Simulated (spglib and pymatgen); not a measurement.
CsTaI$_{6}$ structure problem

Space group C2/c (No. 15); a = 13.8408 Å, b = 7.2700 Å, c = 14.0672 Å, α = 90.00°, β = 101.67°, γ = 90.00°

```json
[
 {"atom": "Cs", "site": "4e", "symmetry": "2", "x": "0.0000", "y": "0.0868", "z": "0.7500"},
 {"atom": "Ta", "site": "4d", "symmetry": "-1", "x": "0.2500", "y": "0.2500", "z": "0.5000"},
 {"atom": "I", "site": "8f", "symmetry": "1", "x": "0.0762", "y": "0.3982", "z": "0.3963"},
 {"atom": "I", "site": "8f", "symmetry": "1", "x": "0.2868", "y": "0.0911", "z": "0.3322"},
 {"atom": "I", "site": "8f", "symmetry": "1", "x": "0.1500", "y": "0.0619", "z": "0.0348"}
]
```

Q: Compute the powder pattern for Co Kα radiation (λ = 1.79026 Å).

A: Simulated powder pattern, Co Kα, λ = 1.79026 Å (kinematic, ideal powder, no thermal factors, no anomalous dispersion; the 30 strongest lines at most, above 1 %, up to 2θ = 90°):

```csv
2θ (°),d (Å),I/Imax (%),hkl
14.93,6.888,25,(002)
15.18,6.777,22,(200)
17.06,6.034,40,(-1 1 1)
18.37,5.608,35,(111)
19.05,5.409,16,(-2 0 2)
23.44,4.406,9.8,(202)
26.44,3.914,10.0,(-1 1 3)
29.01,3.574,17,(113)
31.30,3.318,47,(-4 0 2)
32.61,3.188,100,(-2 2 1)
32.89,3.162,95,(-1 1 4)
33.22,3.131,93,(312)
42.85,2.451,29,(-4 2 2)
42.93,2.446,32,(-3 1 5)
43.46,2.418,31,(511)
50.80,2.087,53,(133)
51.72,2.052,26,(206)
56.51,1.891,20,(-5 1 6)
56.55,1.890,21,(-6 2 3)
57.16,1.871,19,(710)
60.69,1.772,12,(-3 3 5)
61.10,1.761,12,(531)
61.41,1.753,13,(-2 4 1)
62.29,1.731,15,(027)
62.70,1.721,15,(425)
65.31,1.659,13,(-8 0 4)
68.33,1.594,8.5,(-4 4 2)
80.72,1.382,7.3,(823)
86.78,1.303,12,(-7 3 7)
87.51,1.294,12,(-9 3 1)
```

The structure is the DFT-relaxed one (GGA, GGA+U or r2SCAN) of Materials Project entry mp-606510. By spglib and pymatgen, symprec 0.01 Å.
